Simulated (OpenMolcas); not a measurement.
System: Nb3+ on the Mg site of MgTe (host space group P63mc, cell from Materials Project; site symmetry 3m, 4 Te neighbours at 2.82 Å on average after a typed radial shift of +0.01 Å), as a cluster of the dopant and its first shell in 12 model-potential ions and 266 point charges fitted to the lattice potential, without relaxation or charge compensation.

Computed with SA-CASSCF(2,5) on the 4d orbitals, ANO-RCC-VDZP on Nb and ANO-RCC-VDZ on Te, scalar-relativistic DKH2, RICD integrals (OpenMolcas 26.06), spin-orbit RASSI and SINGLE_ANISO.

| Item | Result |
|---|---|
| g values of the spin multiplet S = 1 | 1.756, 1.756, 1.764 |
| Zero-field splitting D (spin-orbit part alone) | 0.97 cm⁻¹ |
| Rhombicity |E/D| | 0.00 |

Susceptibility in zero field and powder magnetisation at 2 K:

```json
[
 {"T (K)": "10", "χT (cm³ K/mol)": "0.78"},
 {"T (K)": "40", "χT (cm³ K/mol)": "0.78"},
 {"T (K)": "70", "χT (cm³ K/mol)": "0.79"},
 {"T (K)": "100", "χT (cm³ K/mol)": "0.80"},
 {"T (K)": "130", "χT (cm³ K/mol)": "0.80"},
 {"T (K)": "160", "χT (cm³ K/mol)": "0.81"},
 {"T (K)": "190", "χT (cm³ K/mol)": "0.81"},
 {"T (K)": "220", "χT (cm³ K/mol)": "0.82"},
 {"T (K)": "250", "χT (cm³ K/mol)": "0.83"},
 {"T (K)": "280", "χT (cm³ K/mol)": "0.83"}
]
```

| B (T) | M (μB) |
|---|---|
| 1 | 0.64 |
| 2 | 1.11 |
| 3 | 1.40 |
| 4 | 1.56 |
| 5 | 1.65 |
| 6 | 1.70 |
| 7 | 1.73 |

No ligand orbital and no second metal shell is active in the minimal space. Bond lengths were set by rule and not optimised; energies are vertical at this geometry. The host is partly covalent, so formal ionic charges are a crude embedding. CASSCF on this space leaves out dynamic correlation. The host cell is one database entry for this formula and may be an uncommon or hypothetical structure.
